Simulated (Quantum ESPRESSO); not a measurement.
Worked example: dielectric-response calculation of BaF2 (Fm-3m, 3 atoms in the cell) in Quantum ESPRESSO.

Level of theory: PBE, PSlibrary ultrasoft (PBE, semicore) pseudopotentials (plane waves; Quantum ESPRESSO).

```xyz
3
Lattice="-3.0907 0.0000 3.0907 0.0000 3.0907 3.0907 -3.0907 3.0907 0.0000" Properties=species:S:1:pos:R:3 pbc="T T T"
Ba     0.0000     0.0000     0.0000
F     -1.5454     1.5454     1.5454
F     -4.6361     4.6361     4.6361
```

Reference input (self-consistent single point, DFT, PBE, plane waves, PSlibrary ultrasoft (PBE, semicore) pseudopotentials): ecutwfc = 55 Ry; ecutrho = 330 Ry; occupations = smearing; smearing = fd; degauss = 0.000734986 Ry; potentials = {Ba: Ba.pbe-spn-rrkjus_psl.1.0.0.UPF, F: F.pbe-n-rrkjus_psl.1.0.0.UPF}; K_POINTS = automatic 3 3 3 0 0 0; conv_thr = 1e-11 Ry; mixing_beta = 0.4. This run's input differs from it in these lines:

```diff
@@ -15,5 +15,4 @@
    ecutrho = 330,
-   occupations = 'smearing',
-   smearing = 'fd',
-   degauss = 0.000734986,
+   occupations = 'fixed',
+   nbnd = 20,
 /
@@ -31,3 +30,3 @@
 K_POINTS automatic
-3 3 3  0 0 0
+9 9 9  1 1 1
```

Step 2 (ph.x):

```fortran
phonons at the zone centre
&inputph
   prefix = 'pwscf',
   outdir = './work',
   tr2_ph = 1.0d-14,
   trans = .false.,
   epsil = .true.,
   zeu = .true.,
/
0.0 0.0 0.0
```

Output (repeated stretches shortened):

Output of step 1:

```
     Self-consistent Calculation

     iteration #  1     ecut=    55.00 Ry     beta= 0.40

     total energy              =    -160.59706025 Ry
     estimated scf accuracy    <       0.42833241 Ry

     iteration #  2     ecut=    55.00 Ry     beta= 0.40

     total energy              =    -160.69496551 Ry
     estimated scf accuracy    <       0.03482152 Ry

     iteration #  3     ecut=    55.00 Ry     beta= 0.40

     total energy              =    -160.69954801 Ry
     estimated scf accuracy    <       0.00821638 Ry

   [... 7 blocks of this kind left out ...]

     iteration # 11     ecut=    55.00 Ry     beta= 0.40

     total energy              =    -160.69991267 Ry
     estimated scf accuracy    <          1.3E-11 Ry

     iteration # 12     ecut=    55.00 Ry     beta= 0.40
     End of self-consistent calculation

     highest occupied, lowest unoccupied level (ev):     3.2517   10.1552

!    total energy              =    -160.69991267 Ry
     estimated scf accuracy    <          9.1E-12 Ry

     convergence has been achieved in  12 iterations

     Forces acting on atoms (cartesian axes, Ry/au):

     atom    1 type  1   force =    -0.00000000   -0.00000000    0.00000000
   [... zero for the other atoms too ...]

     Total force =     0.000000     Total SCF correction =     0.000000

          total   stress  (Ry/bohr**3)                   (kbar)     P=       20.44
   0.00013895  -0.00000000   0.00000000           20.44       -0.00        0.00
  -0.00000000   0.00013895   0.00000000           -0.00       20.44        0.00
   0.00000000  -0.00000000   0.00013895            0.00       -0.00       20.44

   JOB DONE.
```

Output of step 2:

```
     Reading xml data from directory:

     ./work/pwscf.save/
     file Ba.pbe-spn-rrkjus_psl.1.0.0.UPF: wavefunction(s)  5S 6S renormalized
     file F.pbe-n-rrkjus_psl.1.0.0.UPF: wavefunction(s)  2S renormalized

     G-vector sticks info
     --------------------
     sticks:   dense  smooth     PW     G-vecs:    dense   smooth      PW
     Sum        1555    1039    313                40533    22123    3719

     Reading collected, re-writing distributed wavefunctions in ./work/

     Number and degeneracy of irreps per q-point
       N         xq(1)         xq(2)         xq(3)   N irreps
       1   0.000000000   0.000000000   0.000000000       3
        3   3   3

     Calculation of q =    0.0000000   0.0000000   0.0000000

     phonons at the zone centre

     bravais-lattice index     =            2
     lattice parameter (alat)  =      11.6812  a.u.
     unit-cell volume          =     398.4714 (a.u.)^3
     number of atoms/cell      =            3
     number of atomic types    =            2
     kinetic-energy cut-off    =      55.0000  Ry
     charge density cut-off    =     330.0000  Ry
     convergence threshold     =      1.0E-14
   [... lines left out ...]

     ./Ba.pbe-spn-rrkjus_psl.1.0.0.UPF
     Pseudo is Ultrasoft + core correction, Zval = 10.0
     Using radial grid of 1251 points,  7 beta functions with:
     Q(r) pseudized with 0 coefficients

     ./F.pbe-n-rrkjus_psl.1.0.0.UPF
     Pseudo is Ultrasoft + core correction, Zval =  7.0
     Using radial grid of 1105 points,  4 beta functions with:
     Q(r) pseudized with 0 coefficients

     Mode symmetry, O_h (m-3m)  point group:

     Electric field:
     Dielectric constant
     Born effective charges as d Force / d E

     Atomic displacements:
     There are    3 irreducible representations

     Representation     1      3 modes -  To be done

     Representation     2      3 modes -  To be done

     Representation     3      3 modes -  To be done
     Electric Fields Calculation

      iter #   1   av.it.:   5.9
      thresh= 1.000E-02 alpha_mix =  0.700 |ddv_scf|^2 =  2.547E-08

      iter #   2   av.it.:  13.2
      thresh= 1.596E-05 alpha_mix =  0.700 |ddv_scf|^2 =  1.934E-08

   [... 4 blocks of this kind left out ...]

      iter #   7   av.it.:  12.1
      thresh= 3.049E-08 alpha_mix =  0.700 |ddv_scf|^2 =  2.544E-15

     End of electric fields calculation
          Dielectric constant in cartesian axis

          (       2.358422555       0.000000000       0.000000000 )
          (       0.000000000       2.358422555      -0.000000000 )
          (       0.000000000      -0.000000000       2.358422555 )

          Effective charges (d Force / dE) in cartesian axis without acoustic sum rule applied (asr)

           atom    1  Ba    Mean Z*:        2.59767
      Ex  (        2.59767       -0.00000       -0.00000 )
      Ey  (       -0.00000        2.59767        0.00000 )
      Ez  (       -0.00000        0.00000        2.59767 )
           atom    2  F     Mean Z*:       -1.30481
      Ex  (       -1.30481       -0.00000       -0.00000 )
      Ey  (        0.00000       -1.30481        0.00000 )
      Ez  (       -0.00000       -0.00000       -1.30481 )
           atom    3  F     Mean Z*:       -1.30481
      Ex  (       -1.30481        0.00000        0.00000 )
      Ey  (       -0.00000       -1.30481       -0.00000 )
      Ez  (        0.00000        0.00000       -1.30481 )

          Effective charges Sum: Mean:       -0.01195
             -0.01195       -0.00000       -0.00000
             -0.00000       -0.01195        0.00000
             -0.00000        0.00000       -0.01195

          Effective charges (d Force / dE) in cartesian axis with asr applied:
           atom    1  Ba    Mean Z*:        2.60166
      E*x (        2.60166       -0.00000       -0.00000 )
      E*y (       -0.00000        2.60166        0.00000 )
      E*z (       -0.00000        0.00000        2.60166 )
           atom    2  F     Mean Z*:       -1.30083
      E*x (       -1.30083       -0.00000       -0.00000 )
      E*y (        0.00000       -1.30083       -0.00000 )
      E*z (       -0.00000       -0.00000       -1.30083 )
           atom    3  F     Mean Z*:       -1.30083
      E*x (       -1.30083        0.00000        0.00000 )
      E*y (       -0.00000       -1.30083       -0.00000 )
      E*z (        0.00000        0.00000       -1.30083 )
   JOB DONE.
```

The run converged in 12 iterations. 

Summary of the result:
- Free energy E − TS: -2186.4337 eV
- Top of the valence band (on the code's own zero): 3.25 eV
- Gap on the k-point mesh: 6.90 eV
- Pressure: 2.04 GPa
- ε∞ at this k-point mesh, which may be far from converged in small-gap cells (xx, yy, zz): 2.36, 2.36, 2.36
- Born charges at this mesh (mean of the diagonal, e): Ba 2.60, F -1.30, F -1.30

The starting cell has typed, rounded lattice constants, without a prior relaxation at this level. Its lattice was rescaled by up to half a per cent. The shifted mesh does not hold Γ, so a gap read on it misses any band edge there.
